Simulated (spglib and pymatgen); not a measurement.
Space group Fm-3m (No. 225); a = 6.313 Å, b = 6.313 Å, c = 6.313 Å, α = 90.00°, β = 90.00°, γ = 90.00°

```csv
atom,site,symmetry,x,y,z
Sc,4a,m-3m,0.0000,0.0000,0.0000
Zn,8c,-43m,0.2500,0.2500,0.2500
Zn,4b,m-3m,0.5000,0.5000,0.5000
```

In the conventional cell, repeated periodically, the Zn atom at (0.5000, 0.5000, 0.5000) of the first cell is removed; no atom relaxes.

Which space group has the crystal after this change?

Cubic, point group m-3m (order 48, from 48), Pearson symbol cP15. (No energy is implied.) Sites in one of the equivalent settings:

Space group Pm-3m (No. 221); a = b = c = 6.313 Å, α = β = γ = 90.00°

```json
[
 {"atom": "Sc", "site": "1a", "symmetry": "m-3m", "x": "0.0000", "y": "0.0000", "z": "0.0000"},
 {"atom": "Zn", "site": "8g", "symmetry": ".3m", "x": "0.2500", "y": "0.2500", "z": "0.2500"},
 {"atom": "Zn", "site": "3d", "symmetry": "4/mm.m", "x": "0.0000", "y": "0.0000", "z": "0.5000"},
 {"atom": "Sc", "site": "3c", "symmetry": "4/mm.m", "x": "0.0000", "y": "0.5000", "z": "0.5000"}
]
```

Structure: Materials Project mp-973143, relaxed with DFT. Analysis: spglib and pymatgen, 0.01 Å.
